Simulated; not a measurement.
# 2H-NbOSe monolayer in a perpendicular field, part 2 of 2

Wanted: the out-of-plane response of the 2H-NbOSe monolayer. A positive field points along +c.

Plane-wave DFT, PBE-D3(BJ), built-in PAW.

So far. Step 2 (Relaxing the slab): The lattice constant a goes from 3.210 to 3.197 Å.

## 3. Atoms held, field 0

A sawtooth potential applies the field, turning back in the middle of the vacuum. With the dipole correction the typed value is the field outside the slab. The induced dipole is small, so the SCF threshold is tight.

The cell differs from the one that the last finished run ended in (c 37.159 → 20.834 Å).

Contents of input.yaml:

```yaml
crystal:
  lattice:
    - [3.1972513959, 0.0, 0.0]
    - [-1.598625698, 2.7689009312, 0.0]
    - [0.0, 0.0, 20.8336566042]
  atoms:
    - { symbol: Se, position: [0.3333333333, 0.6666666667, 0.4319932968] }
    - { symbol: Nb, position: [0.0, 0.0, 0.5196393063], spin: 0.24 }
    - { symbol: O, position: [0.3333333333, 0.6666666667, 0.5680067032], spin: 0.08 }
magnetization:
  spin_polarized: true
kpoints:
  mp_grid: { grid: [18, 18, 1] }
  band_path:
    path: [[0, 0, 0], [0.5, 0, 0], [0.33333333, 0.33333333, 0], [0, 0, 0]]
    npoints: 16
hamiltonian:
  xc: pbe
  dispersion: d3bj
scf:
  occupations: { method: fermi_dirac, width: 0.02585 }
  convergence: { dr2_threshold: 1.0e-10 }
efield:
  axis: 3
  dipole_correction: true
  ramp_position: 0.97
  ramp_width: 0.06
  amplitude: 0
output:
  dos: { projected: true, e_range: [-6, 5] }
  write_potential: true
  write_density: true
  volumetric_format: npy
  elf: true
```

Run with:

```
> dft run input.yaml --threads 2 --pin off --max-ram 3072MiB --backend cpu --events-out ev --progress --plain --runs-dir out
```

Numbers of over 12 decimals in the logs are rounded to 6 here.

The program printed:

```text
[...]
Crystal: 3 atoms, lattice volume = 184.438 Å³
Basis set: ecut = 420 eV, 3633 PW (Γ)
Bands: 22, of which v1, the nominal top of the filled ones, is band 18 counted from 1 (17 counted from 0)
Symmetry: 6 space group operations
k-points: 37 of 324 (time reversal used)
[...]
Starting moments: Σ|m| = 0.32 μB on 2 of 3 sites
[...]
SCF iter   1: F=—  HF=-10589.543585 eV  |F-HF|=—  |Δ(HF+E_count)|=         —  Δρ=2.13e-2 (↑2.13e-2 ↓2.13e-2)  dr2=4.78e0  dr2_m=3.75e-3  M=0.368 μB ∫|m|=0.370 μB  β_m=1.00  ethr=3.10e-3  p=0.000 e·Å  D=1.78e-6 V/Å  ΔV_dip=-0.00 eV  dr2_dipole=7.69e-2  V_vac-E_F(+/−)=6.00/6.00 eV  ⟨swp⟩=10.0  Hψ=9368  notcnv=0
[...]
efield: sawtooth ramp at fractional position 0.9700 (set: `efield.ramp_position`, or a place that a band, a saddle search or an elastic batch's reference lends), width 0.0600; the density the first Hamiltonian is built on has a dipole p = 0.000 e·Å; the dipole correction subtracts the counter field D = 1.78e-6 V/Å, which shifts the + side's vacuum level by -0.00 eV against the − side's; the planar-averaged density in the ramp window peaks in size at 9.9e-6 e/Å³
[...]
SCF iter   2: F=—  HF=-10590.421728 eV  |F-HF|=—  |Δ(HF+E_count)|=   8.78e-1  Δρ=1.35e-2 (↑1.27e-2 ↓1.35e-2)  dr2=1.93e0  dr2_m=4.61e-3  M=0.528 μB ∫|m|=0.531 μB  β_m=0.51  ethr=3.10e-3  p=-0.002 e·Å  D=-2.13e-3 V/Å  ΔV_dip=0.04 eV  dr2_dipole=4.75e-2  V_vac-E_F(+/−)=5.62/5.58 eV  ⟨swp⟩=2.3  Hψ=3191  notcnv=0  defer=11
density mixer auto → msr1: a metal under ldos (density of states about μ 0.97 of a free-electron gas's, 12 screened modes)
SCF iter   3: F=—  HF=-10591.471431 eV  |F-HF|=—  |Δ(HF+E_count)|=    1.05e0  Δρ=5.67e-3 (↑5.67e-3 ↓5.59e-3)  dr2=1.42e-1  dr2_m=2.53e-3  M=0.661 μB ∫|m|=0.671 μB  β_m=0.70  ethr=3.10e-3  p=-0.003 e·Å  D=-3.31e-3 V/Å  ΔV_dip=0.07 eV  dr2_dipole=1.68e-3  V_vac-E_F(+/−)=5.20/5.13 eV  ⟨swp⟩=3.1  Hψ=3319  notcnv=0  defer=11
[...]
SCF iter  14: F=-10591.522703 eV  HF=-10591.522703 eV  |F-HF|=2.22e-10  |Δ(HF+E_count)|=   1.52e-9  Δρ=7.26e-8 (↑5.02e-8 ↓7.26e-8)  dr2=2.03e-11  dr2_m=2.29e-12  M=0.661 μB ∫|m|=0.674 μB  ethr=1.00e-12  p=-0.022 e·Å  D=-2.17e-2 V/Å  ΔV_dip=0.45 eV  dr2_dipole=2.66e-12  V_vac-E_F(+/−)=5.52/5.07 eV  ⟨swp⟩=3.1  Hψ=5409  notcnv=0
SCF 1 converged in 14 iterations: F = -10591.522703 eV  dr2 = 2.03e-11
[...]
NSCF: frozen V_eff on 49 k-points
efield: sawtooth ramp at fractional position 0.9700 (kept from the solve that this one continues, or follows in the run), width 0.0600; the density the first Hamiltonian is built on has a dipole p = -0.022 e·Å; the dipole correction subtracts the counter field D = -2.17e-2 V/Å, which shifts the + side's vacuum level by +0.45 eV against the − side's; the planar-averaged density in the ramp window peaks in size at 1.0e-5 e/Å³
SCF converged after 14 iterations
Magnetization: 0.6608 μB (17.8304 up, 17.1696 down)
Absolute magnetization: 0.6746 μB (∫|ρ↑−ρ↓|, with the PAW one-centre terms)
[...]
Per-site moments (μB) at R_I (Å): [(0.00297204, 1.071047), (0.243251, 0.867513), (0.078782, 0.867513)]
Free energy (F): -10591.522703 eV
[...]
Internal energy: -10591.516355 eV  (E = F + TS)
E sigma→0 (E₀):  -10591.519529 eV
Entropy (-TS):   -0.006348 eV (-2.116 meV/atom)
Fermi energy:    -0.682964 eV
Dipole field:    D = -0.021729 V/Å  (p = -0.022148 e·Å, saw-weighted, corrected)
Work function:   Φ+ = 5.5241 eV   Φ− = 5.0714 eV
Levels:          The Fermi level and band energies are counted from a zero that moves with the ramp; work functions are not
[...]
--- Band table (eV; the first three rows and the last of 74) ---
  k-point 0 ↑: bands = [... 14 lower, -3.6319, -1.5645, -1.5645, 0.1366, 2.3101, 2.3101, 2.5460, 2.5460]
  k-point 1 ↑: bands = [... 14 lower, -3.5971, -1.7062, -1.6071, 0.1052, 2.1792, 2.3235, 2.4064, 2.5669]
  k-point 2 ↑: bands = [... 14 lower, -3.5180, -2.0840, -1.7144, -0.0521, 1.8670, 2.2675, 2.3249, 2.7164]
  k-point 36 ↓: bands = [... 14 lower, -4.9523, -4.3463, -2.7724, -0.6580, 1.2768, 2.6378, 3.5267, 3.6337]
```

The job ended after 34 s (2 threads of Arm Neoverse V1, shared host; peak memory 0.65 GiB).

In the SCF lines HF is the Harris–Foulkes energy and dr2 the Hartree energy of the density residual, in eV; the loop may stop once dr2 is under the threshold and the program's other checks hold. Hψ counts applications of the Hamiltonian.

Numbers from this step:

```yaml
energy_at_zero_smearing: -10591.5195 eV
total_moment: 0.6608 μB
site_moments: 0.002972, 0.2433, 0.07878 μB
work_function_upper_face: 5.524 eV
work_function_lower_face: 5.071 eV
dipole_along_the_normal: -0.02215 e·Å
step_between_the_vacuum_levels: 0.4527 eV
```

Running mean over a fixed 2.7 Å (it still follows the layers) of the planar mean; the ramp of the sawtooth is left out. Electron's electrostatic potential energy less the Fermi level against z:

z (Å), electron's electrostatic potential energy less the Fermi level (eV) and a bar from the least value:
```
      3.0        5.1 #############################
      3.5        5.1 #############################
      4.0        5.1 #############################
      4.5        5.1 #############################
      5.0        5.1 #############################
      5.5        5.1 #############################
      6.0        5.0 #############################
      6.5        4.8 #############################
      7.0        4.0 ###########################
      7.5        2.3 ########################
      8.0        0.4 #####################
      8.5       -1.4 ##################
      9.0       -3.8 #############
      9.5       -7.5 #######
     10.0      -10.2 ##
     10.5      -11.2 
     11.0      -10.8 #
     11.5       -9.2 ####
     12.0       -5.8 ##########
     12.5       -1.3 ##################
     13.0        2.2 ########################
     13.5        4.5 ############################
     14.0        5.4 ##############################
     14.5        5.5 ##############################
     15.0        5.5 ##############################
     15.5        5.5 ##############################
     16.0        5.5 ##############################
     16.5        5.5 ##############################
     17.0        5.5 ##############################
     17.5        5.5 ##############################
```

The density of states has structure finer than the step of the table below, so its rows give means over 0.25 eV, whole bins alone (the curve runs from -6 to 1.99 eV). Peaks (eV: height): total -5.860: 7.99, -5.010: 6.86, -4.840: 6.85, -2.140: 9.50, -2.060: 11.0, -0.460: 6.13, 0.040: 12.3; up -5.860: 5.89, -5.450: 2.64, -5.010: 5.02, -4.900: 2.92, -2.800: 2.34, -2.140: 7.75, -0.460: 6.13; down -5.670: 4.51, -4.840: 5.10, -4.760: 3.27, -4.400: 2.06, -2.060: 9.90, 0.040: 12.0.

Table of density of states by energy, zero at the Fermi level; means over each step; values in states/eV a cell:

```tsv
energy (eV)	total	up	down
-5.75	4.23	1.23	3.00
-5.50	2.82	1.98	0.847
-5.25	4.21	2.00	2.21
-5.00	4.70	2.57	2.13
-4.75	3.73	1.23	2.50
-4.50	1.60	0.794	0.808
-4.25	1.94	0.952	0.985
-4.00	1.53	0.615	0.918
-3.75	0.813	0.415	0.397
-3.50	0.803	0.390	0.414
-3.25	0.751	0.383	0.368
-3.00	0.938	0.545	0.393
-2.75	1.60	0.737	0.864
-2.50	1.07	0.703	0.363
-2.25	4.20	2.59	1.61
-2.00	3.40	1.06	2.33
-1.75	1.22	0.611	0.613
-1.50	1.59	0.932	0.662
-1.25	1.98	0.883	1.10
-1.00	0.880	0.365	0.515
-0.75	0.280	0.00205	0.278
-0.50	2.70	2.70	0
-0.25	0.553	0.553	0
0.00	3.37	0.254	3.12
0.25	0.905	0.194	0.710
0.50	0.439	0.180	0.259
0.75	0.358	0.161	0.197
1.00	0.176	0	0.176
1.25	0.147	0	0.147
1.50	0.101	0.101	0
1.75	0.482	0.482	0
```

Projected DOS per atom over height of the atomic layer and energy from the Fermi level. Layers: Se Nb O from below.

Ten even steps from '_' (0.01 states/eV) to '@' (2.73 states/eV), each cell a mean:
```
__..__
______
______
______
__..__
__++..
__==..
__..__
::::__
--::__
--..__
@@::--
::____
--____
..____
..____
::__::
..__==
..::##
::==@@
----++
..++%%
```
Columns: height of the atomic layer (Å) from 9 to 11.8 (not evenly spaced); rows upwards: energy from the Fermi level (eV) from -5.96 to 1.96.

Projected DOS per atom, spin up over height of the atomic layer and energy from the Fermi level. Layers: Se Nb O from below.

Values in states/eV, 22 rows by 3 columns, each cell a mean:
```
0.09 0.47 0.02
0.01 0.08 0.00
0.00 0.00 0.00
0.01 0.09 0.05
0.01 0.11 0.05
0.02 0.17 0.07
0.20 1.30 0.35
0.03 0.20 0.05
0.20 0.28 0.01
0.53 0.40 0.05
0.37 0.21 0.05
1.38 0.41 0.40
0.36 0.11 0.10
0.49 0.15 0.14
0.23 0.08 0.06
0.24 0.06 0.10
0.29 0.05 0.31
0.23 0.10 0.61
0.21 0.26 0.73
0.33 0.61 1.37
0.49 0.59 0.86
0.19 0.64 1.03
```
Columns: height of the atomic layer (Å) from 9 to 11.8 (not evenly spaced); rows upwards: energy from the Fermi level (eV) from -5.96 to 1.96.

Projected DOS per atom, spin down over height of the atomic layer and energy from the Fermi level. Layers: Se Nb O from below.

Ten even steps from '0' (0.00 states/eV) to '9' (1.47 states/eV), each cell a mean:
```
000
000
000
000
010
092
000
000
220
310
310
922
200
200
100
100
203
003
239
237
224
258
```
Columns: height of the atomic layer (Å) from 9 to 11.8 (not evenly spaced); rows upwards: energy from the Fermi level (eV) from -5.96 to 1.96.

Deep bands are left out, so band numbers here count from the lowest band kept and differ from the log's. Electronic bands along the path, in eV, zero at the Fermi level; # counts the bands kept:

```tsv
point	up #5	up #6	up #7	up #8	down #5	down #6	down #7	down #8
Γ	-0.88	-0.88	0.82	2.99	-0.66	-0.66	1.32	3.16
halfway	-2.30	-1.29	-0.25	2.08	-2.24	-1.13	0.24	2.31
M	-2.14	-1.26	-0.52	2.12	-2.05	-1.19	0.00	2.50
halfway	-2.64	-2.15	-0.37	1.81	-2.52	-2.06	0.16	2.22
K	-3.75	-2.18	-0.56	1.54	-3.66	-2.09	0.03	1.96
halfway	-2.46	-1.74	-0.32	2.04	-2.36	-1.61	0.17	2.31
Γ	-0.88	-0.88	0.82	2.99	-0.66	-0.66	1.32	3.16
```

Spin density in the ca plane at fractional y = 0.667, with atoms of Se and O within 0.2 Å of it.

Values in units of 1e-2 e/Å³, 5 rows by 16 columns, each cell a mean:
```
 0.0  0.0  0.0  0.0  0.0  0.0  0.1  0.1  3.1  5.0  0.4  0.0  0.0  0.0  0.0  0.0
 0.0  0.0  0.0  0.0  0.0  0.0  0.0  0.1  2.3  2.8  0.5  0.0  0.0  0.0  0.0  0.0
 0.0  0.0  0.0  0.0  0.0  0.0 -0.1  0.0  0.4  2.1  3.3  0.1  0.0  0.0  0.0  0.0
 0.0  0.0  0.0  0.0  0.0 -0.1 -0.2  0.0  0.0  3.4  5.2  0.1  0.0  0.0  0.0  0.0
 0.0  0.0  0.0  0.0  0.0  0.0  0.0  0.1  1.6  1.7  0.8  0.0  0.0  0.0  0.0  0.0
```
Columns run along c (16.0 Å, from fractional 0.09 to 0.86 of the cell), rows up along a (3.2 Å). Atoms in or near the plane, at fractional coordinates: Se at (0.43, 0.33), O at (0.57, 0.33).

Electrostatic potential energy in the ca plane at fractional y = 0.667, with atoms of Se and O within 0.2 Å of it. With pseudopotentials it is smooth inside the atoms' cores, unlike the true potential.

Values in eV, 5 rows by 16 columns, each cell a mean:
```
  5   5   4   4   4   2  -1 -16  -7   3   5   5   5   5   5   5
  5   5   4   4   3  -5  -5 -10  -4   3   5   5   5   5   5   5
  5   5   4   4   1 -15 -14  -2 -17  -2   5   5   5   5   5   5
  5   5   4   4   1 -13 -14  -2 -20  -5   5   5   5   5   5   5
  5   5   4   4   3 -11  -9  -6  -6   3   5   5   5   5   5   5
```
Columns run along c (16.0 Å, from fractional 0.16 to 0.93 of the cell; values clipped at the 3rd and 97th percentile), rows up along a (3.2 Å). Atoms in or near the plane, at fractional coordinates: Se at (0.43, 0.33), O at (0.57, 0.33).

Valence density in the ca plane at fractional y = 0.667, with atoms of Se and O within 0.2 Å of it. It is the smooth field of the valence electrons, not physical close to the nuclei.

Values in e/Å³, 5 rows by 16 columns, each cell a mean:
```
 0  0  0  0  0  0  0  1  0  0  0  0  0  0  0  0
 0  0  0  0  0  0  0  0  0  0  0  0  0  0  0  0
 0  0  0  0  0  6  3  0  3  1  0  0  0  0  0  0
 0  0  0  0  0 11  6  0  4  1  0  0  0  0  0  0
 0  0  0  0  0  1  1  0  1  0  0  0  0  0  0  0
```
Columns run along c (16.0 Å, from fractional 0.16 to 0.93 of the cell), rows up along a (3.2 Å). Atoms in or near the plane, at fractional coordinates: Se at (0.43, 0.33), O at (0.57, 0.33).

The work function of the upper face is 5.52 eV.

## 4. Atoms held, field 0.1 V/Å

Changes to input.yaml since step 3:

```diff
@@ -27,5 +27,4 @@
   ramp_width: 0.06
-  amplitude: 0
+  amplitude: 0.1
 output:
-  dos: { projected: true, e_range: [-6, 5] }
   write_potential: true
@@ -33,2 +32 @@
   volumetric_format: npy
-  elf: true
```

The program printed:

```text
[...]
Crystal: 3 atoms, lattice volume = 184.438 Å³
Basis set: ecut = 420 eV, 3633 PW (Γ)
Bands: 22, of which v1, the nominal top of the filled ones, is band 18 counted from 1 (17 counted from 0)
Symmetry: 6 space group operations
k-points: 37 of 324 (time reversal used)
[...]
Starting moments: Σ|m| = 0.32 μB on 2 of 3 sites
[...]
k-point 0 ↑: bands = [... 14 lower, -3.6647, -1.5887, -1.5887, 0.1178, 2.2880, 2.2880, 2.5202, 2.5202]
  k-point 1 ↑: bands = [... 14 lower, -3.6299, -1.7306, -1.6315, 0.0862, 2.1552, 2.3007, 2.3832, 2.5419]
  k-point 2 ↑: bands = [... 14 lower, -3.5503, -2.1093, -1.7391, -0.0714, 1.8386, 2.2433, 2.3085, 2.6929]
  k-point 36 ↓: bands = [... 14 lower, -4.9771, -4.3699, -2.7989, -0.6816, 1.2564, 2.6088, 3.4994, 3.6100]
[key lines of the parts left out:]
SCF converged after 14 iterations
Magnetization: 0.6605 μB (17.8303 up, 17.1697 down)
Free energy (F): -10591.521591 eV
Fermi energy:    -0.703463 eV
Dipole field:    D = -0.000094 V/Å  (p = -0.000096 e·Å, saw-weighted, corrected)
```

Run time: 33 s. Hardware: 2 threads; peak memory 0.65 GiB.

The dipole is -9.6e-5 e·Å, 0.0221 e·Å from its value without field.

## 5. Atoms held, field -0.1 V/Å

Changes to input.yaml since step 4:

```diff
@@ -27,3 +27,3 @@
   ramp_width: 0.06
-  amplitude: 0.1
+  amplitude: -0.1
 output:
```

The program printed:

```text
[...]
Crystal: 3 atoms, lattice volume = 184.438 Å³
Basis set: ecut = 420 eV, 3633 PW (Γ)
Bands: 22, of which v1, the nominal top of the filled ones, is band 18 counted from 1 (17 counted from 0)
Symmetry: 6 space group operations
k-points: 37 of 324 (time reversal used)
[...]
Starting moments: Σ|m| = 0.32 μB on 2 of 3 sites
[...]
k-point 0 ↑: bands = [... 14 lower, -3.5998, -1.5410, -1.5410, 0.1545, 2.3315, 2.3315, 2.5713, 2.5713]
  k-point 1 ↑: bands = [... 14 lower, -3.5651, -1.6825, -1.5835, 0.1234, 2.2019, 2.3456, 2.4282, 2.5914]
  k-point 2 ↑: bands = [... 14 lower, -3.4863, -2.0594, -1.6903, -0.0336, 1.8943, 2.2910, 2.3395, 2.7394]
  k-point 36 ↓: bands = [... 14 lower, -4.9280, -4.3233, -2.7465, -0.6351, 1.2965, 2.6662, 3.5530, 3.6569]
[key lines of the parts left out:]
SCF converged after 14 iterations
Magnetization: 0.6610 μB (17.8305 up, 17.1695 down)
Free energy (F): -10591.526019 eV
Fermi energy:    -0.663151 eV
Dipole field:    D = -0.043342 V/Å  (p = -0.044177 e·Å, saw-weighted, corrected)
```

The job ended after 33 s (2 threads; peak memory 0.65 GiB).

The dipole is -0.0442 e·Å, -0.0220 e·Å from its value without field.

## 6. Response, atoms held

This step: plane-wave DFT, PBE-D3(BJ), built-in PAW; response to a field along the normal, atoms held.

The dipoles give the slope, and the difference of two potentials shows where the field is screened.

Numbers from this step:

| Property | Result |
| --- | --- |
| equivalent conductor thickness p/(ε₀AE) | 4.505 Å |
| distance between the outer atoms | 2.834 Å |

Dipole of the cell against applied field:

```tsv
applied field (V/Å)	dipole of the cell (e·Å)
-0.1000	-0.0442
0.0000	-0.0221
0.1000	-9.6e-5
```

The total moment stays at 0.661 μB for applied field from -0.1 to 0.1 V/Å.

Local field over the applied field, running mean. From the potentials at -0.1 and 0.1 V/Å; running mean over 2.5 Å. Local field over applied field against z:

```tsv
z (Å)	local field over applied field
4.05	1.000
4.49	0.999
4.92	0.997
5.35	0.991
5.79	0.977
6.22	0.944
6.66	0.875
7.09	0.761
7.52	0.617
7.96	0.461
8.39	0.302
8.83	0.166
9.26	0.0856
9.69	0.0537
10.13	0.0409
10.71	0.0730
11.14	0.141
11.57	0.242
12.01	0.367
12.44	0.518
12.88	0.673
13.31	0.805
13.74	0.907
14.18	0.963
14.61	0.987
15.05	0.995
15.48	0.999
15.91	1.000
16.35	1.000
16.78	1.000
```

Electrons, planar mean, per unit field. Induced electron density against z:

```tsv
z (Å)	induced electron density (e/Å³ per V/Å)
4.05	1.5e-6
4.34	3.1e-6
4.77	9.2e-6
5.06	1.9e-5
5.50	5.3e-5
5.79	1.0e-4
6.08	2.0e-4
6.51	4.9e-4
6.80	8.6e-4
7.09	0.00146
7.52	0.00280
7.81	0.00357
8.25	0.00281
8.54	0.00141
8.83	0.00101
9.26	0.00109
9.55	5.5e-4
9.84	-8.8e-4
10.27	-0.00135
10.56	1.3e-4
11.00	7.6e-4
11.28	-6.5e-4
11.57	-0.00228
12.01	-0.00175
12.30	-0.00341
12.59	-0.00357
13.02	-0.00200
13.31	-0.00114
13.74	-4.4e-4
14.03	-2.2e-4
14.32	-1.1e-4
14.76	-3.5e-5
15.05	-1.6e-5
15.34	-7.4e-6
15.77	-2.3e-6
16.06	-1.0e-6
16.49	-2.9e-7
16.78	-1.1e-7
```

By hand: between -0.1 and 0.1 V/Å the dipole changes by 0.04408 e·Å, a slope of 0.2204 e·Å²/V. A perfect conductor of thickness t has p = ε₀AEt, so t = 180.95 × 0.2204 / 8.853 = 4.51 Å (e/ε₀ = 180.95 V·Å, A in Å²).

The induced dipole is that of a conductor 4.51 Å thick.

## 7. Results

```json
{
  "gap without field": "none",
  "work function, upper face": "5.52 eV",
  "step between the vacuum levels": "0.453 eV",
  "equivalent conductor thickness, atoms held": "4.51 Å"
}
```

In words: The induced dipole equals that of a perfect conductor 4.51 Å thick, while the outer atoms lie 2.83 Å apart. The two faces differ: the vacuum level above lies 0.45 eV higher than the one below. There is no gap over 0.03 eV, with or without the field. For an open d or f shell that can be the fault of a semilocal functional without a Hubbard term. The magnetic order is the one reached from the typed start; other orders were not compared. Spin-orbit coupling is left out.

[Logs are printed without paths, hosts, clocks, repeated set-up lines and the standing remarks that a program may print on its own settings, such as how far it seeks lower states.]

[Hosts, paths, dates, database ids (printed as entryN), source tags and the programs' standing remarks are cut or masked in the printed files.]

[Maps of the electrostatic potential energy from the program leave out the sawtooth potential of an applied field or a dipole correction, so their vacuum need not be flat; planar profiles and work functions include it.]
